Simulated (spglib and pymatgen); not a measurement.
## EuCu4Pd: a form to analyse

The cell below is in an arbitrary setting: basis, origin, orientation and order of atoms are not standard.

```
CELL_PARAMETERS angstrom
      1.58108     1.36359     6.26208
     -1.81152     2.42430     4.17322
      0.49331    -3.61736     5.49947
ATOMIC_POSITIONS crystal
  Cu 0.65413 0.06911 0.73005
  Cu 0.65413 0.55673 0.73005
  Cu 0.99159 0.89419 0.89259
  Cu 0.16651 0.55673 0.21767
  Eu 0.65826 0.56086 0.22592
  Pd 0.32493 0.22752 0.55926
```

### Question
What is the symmetry of this crystal? Give space group, standard cell and sites.

### Answer
Hexagonal, point group -6m2, Pearson symbol hP6; the primitive cell holds 6 atoms. Sites, in one of the equivalent choices of origin:

Space group P-6m2 (No. 187); a = b = 5.155 Å, c = 4.123 Å, α = β = 90.00°, γ = 120.00°

```
atom  site  symmetry       x       y       z
----  ----  --------  ------  ------  ------
Eu      1e      -6m2  0.6667  0.3333  0.0000
Cu      1c      -6m2  0.3333  0.6667  0.0000
Cu      3k       mm2  0.1708  0.3416  0.5000
Pd      1a      -6m2  0.0000  0.0000  0.0000
```

The structure is the DFT-relaxed one (GGA, GGA+U or r2SCAN) of Materials Project entry mp-1225153. (spglib and pymatgen; tolerance 0.01 Å.)
